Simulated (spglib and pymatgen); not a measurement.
```cif
data_Br24Cs8Sc4Tl4
_chemical_formula_sum 'Cs8 Sc4 Tl4 Br24'
_space_group_name_H-M_alt 'Fm-3m'
_space_group_IT_number 225
_space_group_name_Hall '-F 4 2 3'
_cell_length_a 11.75533
_cell_length_b 11.75533
_cell_length_c 11.75533
_cell_angle_alpha 90.000
_cell_angle_beta 90.000
_cell_angle_gamma 90.000
loop_
_atom_site_label
_atom_site_type_symbol
_atom_site_symmetry_multiplicity
_atom_site_Wyckoff_symbol
_atom_site_fract_x
_atom_site_fract_y
_atom_site_fract_z
_atom_site_occupancy
Cs1 Cs 8 c 0.25000 0.25000 0.25000 1
Sc1 Sc 4 a 0.00000 0.00000 0.00000 1
Tl1 Tl 4 b 0.50000 0.50000 0.50000 1
Br1 Br 24 e 0.00000 0.00000 0.22695 1
```

**Question.** List the strongest reflections for neutron radiation (λ = 1.5401 Å).

**Answer.** Simulated powder pattern, neutron, λ = 1.5401 Å (kinematic, ideal powder, no thermal factors, coherent scattering alone; the 30 strongest lines at most, above 1 %, up to 2θ = 90°):

| 2θ (°) | I/Imax (%) | hkl |
|---|---|---|
| 13.03 | 12 | (111) |
| 15.06 | 47 | (200) |
| 21.35 | 30 | (220) |
| 26.23 | 30 | (222) |
| 30.38 | 100 | (400) |
| 34.07 | 32 | (420) |
| 37.44 | 16 | (422) |
| 39.80 | 16 | (511)+(333) |
| 43.50 | 97 | (440) |
| 46.29 | 23 | (442)+(600) |
| 48.95 | 19 | (620) |
| 51.51 | 19 | (622) |
| 53.98 | 42 | (444) |
| 55.78 | 16 | (551)+(711) |
| 56.38 | 19 | (640) |
| 58.71 | 24 | (642) |
| 60.42 | 13 | (731)+(553) |
| 63.21 | 24 | (800) |
| 64.85 | 8.3 | (733) |
| 65.39 | 18 | (644)+(820) |
| 67.54 | 11 | (660)+(822) |
| 71.73 | 75 | (840) |
| 73.28 | 8.7 | (911)+(753) |
| 75.83 | 12 | (664) |
| 79.86 | 61 | (844) |
| 81.85 | 12 | (860)+(10 0 0) |
| 83.83 | 23 | (10 2 0)+(862) |
| 85.31 | 34 | (951)+(773) |
| 89.25 | 12 | (953) |
| 89.74 | 27 | (10 4 0)+(864) |

Structure: Materials Project mp-1112493, relaxed with DFT. By spglib and pymatgen, symprec 0.01 Å.
